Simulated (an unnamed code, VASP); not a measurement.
# TiCuP: VASP beside the unnamed code

Aim: how closely do two programs agree when they are given the same cell, functional and k mesh? The cell is generated by rule, not measured, and may not be a known phase. The cell is taken from a series of runs on this material, whose earlier steps may have relaxed, scaled, displaced or heated it; both programs get it as it stands.

Program: the unnamed code. Level of theory: plane waves, with VASP 6.6.1 beside it; PBEsol. Results are calculated unless marked as measured.

The structure was built from a prototype and need not be the compound's stable phase.

## 1. Starting point

It takes space group P3m1 (No. 156, trigonal). Conventional cell: a = 3.327 Å, b = 3.327 Å, c = 5.411 Å, α = 90.00°, β = 90.00°, γ = 120.00°. Nearest to Ti lie 3 P at 2.35 Å. Nearest to Cu lie 1 P at 2.22 Å. Nearest to P lie 1 Cu at 2.22 Å and 3 Ti at 2.35 Å. Farther neighbours are not listed.

Coordinates:

```xyz
3
Lattice="3.3271 0.0000 0.0000 -1.6635 2.8813 0.0000 0.0000 0.0000 5.4113" Properties=species:S:1:pos:R:3 pbc="T T T"
Ti    0.0000    0.0000    5.3100
Cu    0.0000    1.9209    3.4779
P     0.0000    1.9209    1.2609
```

## 2. VASP: relaxation of cell and atoms, PBEsol, pair 1

The relaxed volume is the usual yardstick between codes: in a stiff, nearly cubic crystal its relative difference is about their pressure difference at one cell divided by the bulk modulus.

Lines of VASP's logs that name or quote its potential files are left out.

Contents of INCAR:

```
SYSTEM = TiCuP
PREC = Accurate
ENCUT = 600
EDIFF = 1E-07
NELM = 120
ISMEAR = 1
SIGMA = 0.2
LREAL = .FALSE.
ALGO = Normal
GGA = PS
NBANDS = 20
LASPH = .TRUE.
LORBIT = 11
LWAVE = .FALSE.
LCHARG = .FALSE.
ISIF = 3
IBRION = 2
NSW = 80
EDIFFG = -0.005
GGA_COMPAT = .FALSE.
NELMIN = 4
KPAR = 2
```

Contents of POSCAR:

```
TiCuP
1.0
    3.3270740000      0.0000000000      0.0000000000
   -1.6635370000      2.8813310000      0.0000000000
    0.0000000000      0.0000000000      5.4112710000
Ti Cu P
1 1 1
Direct
    0.0000000000      0.0000000000      0.9812814771
    0.3333333333      0.6666666667      0.6427092637
    0.3333333333      0.6666666667      0.2330092135
```

Contents of KPOINTS:

```
Automatic mesh
0
Gamma
15 15 8
0 0 0
```

Potentials, in the order of the species: Ti_sv, Cu and P (PBE family, release 64).

Launch:

```
> mpirun -np 2 vasp_std
```

Numbers of over 12 decimals in the logs are rounded to 6 here.

The log of the run:

```text
[banner, memory and clock lines left out]
running    2 mpi-ranks, on    1 nodes
 distrk:  each k-point on    1 cores,    2 groups
 distr:  one band on    1 cores,    1 groups

 POSCAR found type information on POSCAR TiCuP
 POSCAR found :  3 types and       3 ions
|                                                                             |
|               ----> ADVICE to this user running VASP <----                  |
|                                                                             |
|     You enforced a specific xc type in the INCAR file but a different       |
|     [... a line on the potential file left out ...]
|     I HOPE YOU KNOW WHAT YOU ARE DOING!                                     |
|                                                                             |

 LDA part: xc-table for (Slater+PW92), standard interpolation
 POSCAR, INCAR and KPOINTS ok, starting setup
 FFT: planning ... GRIDC
 FFT: planning ... GRID_SOFT
 FFT: planning ... GRID
 WAVECAR not read
 entering main loop
       N       E                     dE             d eps       ncg     rms          rms(c)
DAV:   1     0.237871960435E+03    0.23787E+03   -0.14253E+04  7688   0.195E+03
DAV:   2    -0.937349395964E+00   -0.23881E+03   -0.23244E+03  7708   0.421E+02
DAV:   3    -0.213658267535E+02   -0.20428E+02   -0.19645E+02 12504   0.122E+02
DAV:   4    -0.223324110962E+02   -0.96658E+00   -0.95889E+00 10440   0.234E+01
DAV:   5    -0.223987612105E+02   -0.66350E-01   -0.66322E-01 11140   0.588E+00    0.182E+01
DAV:   6    -0.227084426513E+02   -0.30968E+00   -0.10761E+02 10840   0.185E+02    0.127E+01
DAV:   7    -0.184190512523E+02    0.42894E+01   -0.17323E+01  9516   0.828E+01    0.429E+00
DAV:   8    -0.183911617872E+02    0.27889E-01   -0.20562E+00 12140   0.191E+01    0.200E+00
DAV:   9    -0.184179493556E+02   -0.26788E-01   -0.41118E-01 12220   0.977E+00    0.193E+00
DAV:  10    -0.183840107778E+02    0.33939E-01   -0.48092E-01 10036   0.150E+01    0.733E-01
DAV:  11    -0.183822046751E+02    0.18061E-02   -0.11811E-01  9108   0.849E+00    0.534E-01
DAV:  12    -0.183784697223E+02    0.37350E-02   -0.25834E-02  9304   0.371E+00    0.606E-02
DAV:  13    -0.183786376493E+02   -0.16793E-03   -0.15065E-03 12032   0.601E-01    0.610E-02
DAV:  14    -0.183786308588E+02    0.67906E-05   -0.74941E-05 11940   0.717E-02    0.423E-02
DAV:  15    -0.183786069894E+02    0.23869E-04   -0.25951E-04  9480   0.369E-01    0.141E-02
DAV:  16    -0.183786049558E+02    0.20336E-05   -0.22485E-05 11876   0.896E-02    0.541E-03
DAV:  17    -0.183786048235E+02    0.13233E-06   -0.83589E-07 11868   0.164E-02    0.257E-03
DAV:  18    -0.183786047761E+02    0.47401E-07   -0.15110E-07  4844   0.882E-03
   1 F= -.18378605E+02 E0= -.18379406E+02  d E =-.183786E+02
[... from here on, the cycles between the ionic steps are left out ...]
   2 F= -.18378696E+02 E0= -.18379514E+02  d E =-.909853E-04
   3 F= -.18378703E+02 E0= -.18379518E+02  d E =-.986457E-04
   4 F= -.18378704E+02 E0= -.18379518E+02  d E =-.987435E-04
   5 F= -.18378702E+02 E0= -.18379518E+02  d E =-.967383E-04
   6 F= -.18378703E+02 E0= -.18379519E+02  d E =-.980943E-04
   7 F= -.18378703E+02 E0= -.18379518E+02  d E =-.984728E-04
   8 F= -.18378714E+02 E0= -.18379543E+02  d E =-.111616E-04
   9 F= -.18378717E+02 E0= -.18379541E+02  d E =-.135538E-04
 curvature:  -0.45 expect dE=-0.368E-05 dE for cont linesearch -0.112E-08
 trial: gam= 0.01787 g(F)=  0.563E-05 g(S)=  0.253E-05 ort =-0.359E-06 (trialstep = 0.906E+00)
 search vector abs. value=  0.816E-05
 bond charge predicted
       N       E                     dE             d eps       ncg     rms          rms(c)
DAV:   1    -0.183787449497E+02   -0.28119E-04   -0.14390E-03 11772   0.467E-01    0.438E-02
DAV:   2    -0.183787328519E+02    0.12098E-04   -0.30131E-04 10268   0.337E-01    0.230E-02
DAV:   3    -0.183787197708E+02    0.13081E-04   -0.68861E-05 10248   0.188E-01    0.896E-03
DAV:   4    -0.183787194430E+02    0.32781E-06   -0.95668E-06 12260   0.540E-02    0.498E-03
DAV:   5    -0.183787190858E+02    0.35720E-06   -0.38427E-06 12428   0.361E-02    0.318E-03
DAV:   6    -0.183787192242E+02   -0.13841E-06   -0.33693E-07  8084   0.110E-02    0.156E-03
DAV:   7    -0.183787193159E+02   -0.91659E-07   -0.17958E-07  6456   0.381E-03
  10 F= -.18378719E+02 E0= -.18379544E+02  d E =-.251317E-05
 trial-energy change:   -0.000003  1 .order   -0.000004   -0.000007    0.000000
 step:   0.8074(harm=  0.8830)  dis= 0.00022  next Energy=   -18.378719 (dE=-0.253E-05)
 reached required accuracy - stopping structural energy minimisation
```

OUTCAR, selected parts (step 2):

```text
ion  position               nearest neighbor table
   1  0.000  0.000  0.981-   3 2.35   3 2.35   3 2.35   2 2.65   2 2.65   2 2.65
   2  0.333  0.667  0.643-   3 2.22   1 2.65   1 2.65   1 2.65
   3  0.333  0.667  0.233-   2 2.22   1 2.35   1 2.35   1 2.35

  LATTYP: Found a hexagonal cell.
 ALAT       =     3.3270740000
 C/A-ratio  =     1.6264354204

 Subroutine GETGRP returns: Found  6 space group operations
 (whereof  6 operations were pure point group operations)

The static configuration has the point symmetry C_3v.

 Found    192 irreducible k-points:

   k-points           NKPTS =    192   k-points in BZ     NKDIM =    192   number of bands    NBANDS=     20

   dimension x,y,z NGX =    28 NGY =   28 NGZ =   48
   dimension x,y,z NGXF=    56 NGYF=   56 NGZF=   96

   ENCUT  =  600.0 eV  44.10 Ry    6.64 a.u.   6.64  6.64 10.81*2*pi/ulx,y,z

   NELECT =      28.0000    total number of electrons

 k-points in reciprocal lattice and weights: Automatic mesh
   0.00000000  0.00000000  0.00000000       0.001
   0.06666667  0.00000000  0.00000000       0.003
   0.13333333  0.00000000  0.00000000       0.003
   0.20000000 -0.00000000  0.00000000       0.003
   0.26666667  0.00000000  0.00000000       0.003
   0.33333333  0.00000000  0.00000000       0.003
   0.40000000  0.00000000  0.00000000       0.003
   0.46666667 -0.00000000  0.00000000       0.003
   0.06666667  0.06666667  0.00000000       0.003
[...]
0.33333333  0.26666667  0.50000000       0.007
   0.33333333  0.33333333  0.50000000       0.001

 average (electrostatic) potential at core
       1 -74.4537       2 -65.0123       3 -81.6997

 E-fermi :   6.0384

 k-point     1 :       0.0000    0.0000    0.0000
  band No.  band energies     occupation
    ...
     10       3.2131      2.00000
     11       3.3225      2.00000
     12       3.3225      2.00000
     13       5.2103      2.00000
     14       5.2103      2.00000
     15       7.3609     -0.00000
     16       7.3609     -0.00000
     17       7.7106     -0.00000
     18      10.6943      0.00000
     19      10.6943      0.00000
    ...

 k-point     2 :       0.0667    0.0000    0.0000
  band No.  band energies     occupation
    ...
     10       3.1941      2.00000
     11       3.3377      2.00000
     12       3.3378      2.00000
     13       5.0942      2.00000
     14       5.2229      2.00000
     15       7.3136     -0.00000
     16       7.3563     -0.00000
     17       7.7247     -0.00000
     18      10.4803      0.00000
     19      10.6505      0.00000
    ...

 k-point     3 :       0.1333    0.0000    0.0000
  band No.  band energies     occupation
    ...
     10       3.1716      2.00000
     11       3.3705      2.00000
     12       3.3820      2.00000
     13       4.7841      2.00000
     14       5.2538      2.00000
     15       7.1892     -0.00000
     16       7.3600     -0.00000
     17       7.7377     -0.00000
     18      10.0395      0.00000
     19      10.5203      0.00000
    ...

  Total        0.0022712      0.0022712      0.0057209      0.0000000     -0.0000000      0.0000000
  in kB        0.0700009      0.0700009      0.1763267      0.0000000     -0.0000000      0.0000000
  external PRESSURE =       0.1054428 kB  Pullay stress =       0.0000000 kB

  energy-cutoff  :      600.00
  volume of cell :       51.98
      direct lattice vectors                 reciprocal lattice vectors
     3.328718655  0.000000000  0.000000000     0.300415897  0.173445175 -0.000000000
    -1.664359328  2.882755314 -0.000000000     0.000000000  0.346890350 -0.000000000
     0.000000000  0.000000000  5.417137497     0.000000000  0.000000000  0.184599339

 POSITION                                       TOTAL-FORCE (eV/Angst)
 -----------------------------------------------------------------------------------
      1.66436      2.88276      5.31753         0.000000     -0.000000      0.000636
     -0.00000      1.92184      3.48132        -0.000000     -0.000000     -0.001574
     -0.00000      1.92184      1.26078        -0.000000      0.000000      0.000938
 -----------------------------------------------------------------------------------
    total drift:                               -0.000000      0.000001     -0.000568

  FREE ENERGIE OF THE ION-ELECTRON SYSTEM (eV)
  ---------------------------------------------------
  free  energy   TOTEN  =       -18.3787193159 eV

  energy  without entropy=      -18.3811925407  energy(sigma->0) =      -18.37954372

 reached required accuracy - stopping structural energy minimisation

 total charge
# of ion       s       p       d       tot
------------------------------------------
    1        2.210   6.151   1.973  10.334
    2        0.538   0.254   9.151   9.943
    3        1.058   1.493   0.000   2.551
--------------------------------------------------
tot          3.805   7.898  11.124  22.828

[... 3 further parts left out ...]
```

CONTCAR:

```
TiCuP
   1.00000000000000
     3.3287186551382666    0.0000000000000000    0.0000000000000000
    -1.6643593275691333    2.8827553137168458   -0.0000000000000000
     0.0000000000000000    0.0000000000000000    5.4171374965716952
  Ti              Cu              P
     1     1     1
Direct
     1.0000000000000000    1.0000000000000000    0.9816117316920268
     0.3333333332999970    0.6666666667000030    0.6426499658867871
     0.3333333332999970    0.6666666667000030    0.2327382567211798
```

The run keeps the 6 symmetry operations of its start, so it cannot find a distortion of lower symmetry.

(Part 1 of 2 ends here.)

[Lines on the potential files, build, host, timing and source positions are cut from VASP's logs without a mark.]

[Logs are printed without paths, hosts, clocks, repeated set-up lines and the standing remarks that a program may print on its own settings, such as how far it seeks lower states.]

[Hosts, paths, dates, database ids (printed as entryN), source tags and the programs' standing remarks are cut or masked in the printed files.]

[VASP runs that did not converge can be left out without a line of their own.]
